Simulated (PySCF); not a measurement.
Gas-phase reaction: 3 (CH3)3SiOH + HCOOH + Si2H6 = 5 H3SiOCH3 + C5H8 (cyclic)

Method: PySCF energies plus ideal-gas RRHO corrections (1 bar). † marks an energy on the PBE0/def2-TZVP geometry and frequencies; other levels use their own. MP2 and CCSD(T) freeze the core. 6-31G* has spherical d functions here. All species are closed-shell singlets. B3LYP is the form with VWN-RPA correlation. MP2 isn't extrapolated to the basis-set limit. CCSD(T) isn't extrapolated to the basis-set limit.

```json
[
 {"level": "B3LYP/6-31G*", "ΔH°(298 K), kJ": "(withheld)"},
 {"level": "CCSD(T)/def2-SVP†", "ΔH°(298 K), kJ": "471"},
 {"level": "M06-2X/def2-TZVP†", "ΔH°(298 K), kJ": "(withheld)"},
 {"level": "MP2/def2-SVP†", "ΔH°(298 K), kJ": "510"},
 {"level": "PBE/def2-TZVP†", "ΔH°(298 K), kJ": "567"},
 {"level": "PBE0/def2-TZVP", "ΔH°(298 K), kJ": "(withheld)"}
]
```

**Question.** Fill in the missing entries.

**Answer.** 
- B3LYP/6-31G*, ΔH°(298 K), kJ: 432
- M06-2X/def2-TZVP†, ΔH°(298 K), kJ: 514
- PBE0/def2-TZVP, ΔH°(298 K), kJ: 560
